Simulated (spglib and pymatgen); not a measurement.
```
CELL_PARAMETERS angstrom
      4.34183     0.00000     0.00000
      0.00000     4.34183     0.00000
      0.00000     0.00000     9.74720
ATOMIC_POSITIONS crystal
  Sm 0.00000 0.50000 0.74342
  Sm 0.50000 0.00000 0.25658
  Fe 0.50000 0.50000 0.50000
  Fe 0.00000 0.00000 0.50000
  Sb 0.50000 0.50000 0.00000
  Sb 0.00000 0.00000 0.00000
  Sb 0.00000 0.50000 0.36302
  Sb 0.50000 0.00000 0.63698
```

Task: Compute the reciprocal basis b1, b2, b3 (a_i·b_j = 2π δ_ij).

Result: rows in 1/Å:
```
1.4471  0.0000  0.0000
0.0000  1.4471  0.0000
0.0000  0.0000  0.6446
```

Zone volume 1.350 Å⁻³.

Task: Reduce the Γ-centred 6×6×4 Monkhorst–Pack mesh by symmetry and time reversal: how many points are left?

Result: 30 of 144.

Structure: Materials Project mp-1078705, relaxed with DFT. Analysis: spglib and pymatgen, 0.01 Å.
